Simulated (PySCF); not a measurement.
Gas-phase reaction: 3 I2 + B2O2 + N2 = 2 BI3 + 2 NO

Method: PySCF energies (xtb for GFN2) plus ideal-gas RRHO corrections (1 bar). † marks an energy on the PBE0/def2-TZVP geometry and frequencies; other levels use their own. Open shells (unrestricted): NO (multiplicity 2); the rest are closed-shell singlets. GFN2 has no spin-polarisation term. Spin-orbit splitting is ignored; it lowers the true energy and changes the entropy of NO. B3LYP is the form with VWN-RPA correlation. I: scalar-relativistic def2 core potential, no spin-orbit coupling.

HF/def2-TZVP† gives ΔH°(298 K) = 450 kJ.

### Question
What do PBE/def2-SVP, B3LYP/def2-TZVP†, GFN2-xTB give?

### Answer
PBE/def2-SVP: 402 kJ; B3LYP/def2-TZVP†: 513 kJ; GFN2-xTB: 671 kJ. For scale, ΔH°(298 K) is 450 kJ at this level, 468 kJ at ωB97M-V/def2-TZVP†, and runs from 385 to 671 kJ over the 18 levels computed.
